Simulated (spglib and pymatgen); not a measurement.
Ta6Be15Cu8 in Fm-3m

Space group Fm-3m (No. 225); a = 10.770 Å, b = 10.770 Å, c = 10.770 Å, α = 90.00°, β = 90.00°, γ = 90.00°

| atom | site | symmetry | x | y | z |
|---|---|---|---|---|---|
| Ta | 24e | 4m.m | 0.0000 | 0.0000 | 0.3077 |
| Be | 4a | m-3m | 0.0000 | 0.0000 | 0.0000 |
| Be | 24d | m.mm | 0.0000 | 0.2500 | 0.2500 |
| Be | 32f | .3m | 0.3268 | 0.3268 | 0.3268 |
| Cu | 32f | .3m | 0.1228 | 0.1228 | 0.1228 |

Task: Describe the stacking of atomic layers parallel to (110) and the surface mesh of an ideal cut.

Result: Surface mesh 7.616 Å × 10.770 Å, angle 90.0°, area 82.03 Å². The stacking repeats (up to a lateral shift) every 3.808 Å. Layers (atoms within 0.1 Å grouped), per mesh:

| layer | height (Å) | atoms | gap to next (Å) |
|---|---|---|---|
| 1 | 0.00 | Be2 | 0.29 |
| 2 | 0.29 | Ta2 | 0.44 |
| 3 | 0.73 | Cu4 Be4 | 0.44 |
| 4 | 1.17 | Ta2 | 0.29 |
| 5 | 1.47 | Be2 | 1.17 |
| 6 | 2.64 | Be7 Ta2 Cu4 | 1.17 |

The structure is the DFT-relaxed one (GGA, GGA+U or r2SCAN) of Materials Project entry mp-30439. Worked out with spglib and pymatgen to 0.01 Å.
